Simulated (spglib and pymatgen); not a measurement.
# Cu₂P₇: a form to analyse

An unreduced description of a crystal follows.

```
Cu2P7
1.0
   -0.86649     5.28154   -17.14285
   -3.46872    10.09174   -12.33883
    5.99965     3.06427   -16.64743
Cu P
8 28
Direct
  0.15892   0.60216   0.85843
  0.17972   0.45876   0.59243
  0.07152   0.91416   0.39503
  0.37512   0.84916   0.56863
  0.26692   0.30456   0.37123
  0.14222   0.74446   0.12633
  0.28772   0.16116   0.10523
  0.30442   0.01886   0.83733
  0.83292   0.49846   0.83343
  0.66182   0.47076   0.09853
  0.64512   0.73626   0.61283
  0.59432   0.47296   0.35023
  0.85232   0.29036   0.61343
  0.78482   0.29256   0.86513
  0.88092   0.69516   0.23503
  0.25322   0.90746   0.04873
  0.80642   0.14496   0.59153
  0.61332   0.88696   0.88243
  0.34132   0.49846   0.32503
  0.34952   0.69516   0.76643
  0.10532   0.26486   0.63863
  0.09712   0.06816   0.19723
  0.16302   0.08456   0.35753
  0.80152   0.02706   0.35083
  0.70802   0.85586   0.40033
  0.83332   0.87636   0.08123
  0.75342   0.67876   0.13633
  0.56572   0.06816   0.72863
  0.90912   0.47296   0.03543
  0.61372   0.26486   0.13023
  0.73862   0.90746   0.56333
  0.28362   0.67876   0.60613
  0.64022   0.61836   0.37213
  0.53752   0.29036   0.92823
  0.69322   0.08456   0.82733
  0.19342   0.85586   0.91493
```

What is the symmetry of this crystal? Give space group, standard cell and sites.

Monoclinic, point group 2/m, Pearson symbol mS72; the primitive cell holds 36 atoms. Sites, in one of the equivalent choices of origin:

Space group C2/m (No. 12); a = 12.6352 Å, b = 7.2323 Å, c = 14.6225 Å, α = γ = 90.00°, β = 107.55°

```csv
atom,site,symmetry,x,y,z
Cu,4i,m,0.2817,0.0000,0.5738
Cu,4i,m,0.3807,0.0000,0.2061
Cu,4i,m,0.3439,0.5000,0.0327
Cu,4i,m,0.0335,0.0000,0.3559
P,8j,1,0.2984,0.2573,0.3774
P,8j,1,0.2946,0.2657,0.2243
P,4i,m,0.2236,0.0000,0.4074
P,4i,m,0.1047,0.0000,0.7959
P,4i,m,0.3464,0.0000,0.0439
P,4i,m,0.0276,0.5000,0.3557
P,8j,1,0.0923,0.2651,0.0183
P,8j,1,0.0194,0.2542,0.5780
P,8j,1,0.1197,0.3426,0.1693
```

The structure is the DFT-relaxed one (GGA, GGA+U or r2SCAN) of Materials Project entry mp-28034. (spglib and pymatgen; tolerance 0.01 Å.)
